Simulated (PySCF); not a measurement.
Gas-phase reaction: AlCl₂OH + AlOCl + AlH₃ → 2 H₂O + 3 AlCl

Computed with PySCF and rigid-rotor harmonic-oscillator thermochemistry at 1 bar. S°(298 K) at PBE0/def2-TZVP differs from the NASA 1993 table for AlOCl (+8 J/mol/K); whether the harmonic model or the table's entry is off was not settled. † marks an energy on the PBE0/def2-TZVP geometry and frequencies. MP2 and CCSD(T) freeze the core. All species are closed-shell singlets. AlCl₂OH, AlH₃: computed as isolated molecules; such fragments, hydroxides, amides, oligomers or adducts are transient or little studied in the gas. MP2 isn't extrapolated to the basis-set limit; its ΔH°(298 K) is 245.2 kJ in def2-SVP and 237.1 kJ in def2-TZVPP. CCSD(T) isn't extrapolated to the basis-set limit; its ΔH°(298 K) is 180.8 kJ in def2-SVP and 184.7 kJ in def2-TZVPP. The harmonic model lacks anharmonicity and excited electronic states, which grow with temperature; levels with a mode under 35 cm⁻¹ are left out. Warning, large T1 diagnostic: AlOCl (CCSD(T)/def2-SVP†).

ΔH° and ΔS° at 298 K: BLYP/def2-TZVP† 175 kJ, 273 J/K; CCSD(T)/def2-SVP† 181 kJ, 273 J/K; MP2/def2-TZVPP† 237 kJ, 273 J/K.

Problem. With the heat capacities included, give log10 K (1 bar) at 800, 1600, 1800, 2000, 2500 K from BLYP/def2-TZVP†, CCSD(T)/def2-SVP†, MP2/def2-TZVPP†.

Solution. 
```csv
T (K),BLYP/def2-TZVP†,CCSD(T)/def2-SVP†,MP2/def2-TZVPP†
800,2.6,2.2,-1.5
1600,7.6,7.4,5.6
1800,8.1,7.9,6.3
2000,8.4,8.3,6.8
2500,9.0,8.9,7.7
```
